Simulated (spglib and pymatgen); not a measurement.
Space group P4/mmm (No. 123); a = b = 3.9176 Å, c = 6.8846 Å, α = β = γ = 90.00°

```
atom  site  symmetry       x       y       z
----  ----  --------  ------  ------  ------
Ga      1c     4/mmm  0.5000  0.5000  0.0000
P       1b     4/mmm  0.0000  0.0000  0.5000
Pt      4i      2mm.  0.0000  0.5000  0.2899
Pt      1a     4/mmm  0.0000  0.0000  0.0000
```

Q: How many optical modes are there at Γ, of which symmetry, and which show in IR and Raman spectra?

A: Point group 4/mmm, 7 atoms in the primitive cell, 21 modes. Γ = A1g + B1g + 2Eg + 4A2u + B2u + 5Eu. Acoustic: A2u + Eu. IR active: 3A2u + 4Eu. Raman active: A1g + B1g + 2Eg. Silent: B2u. (Labels as in phonopy's character tables, standard setting.)

Structure: Materials Project mp-1025270, relaxed with DFT. By spglib and pymatgen, symprec 0.01 Å.
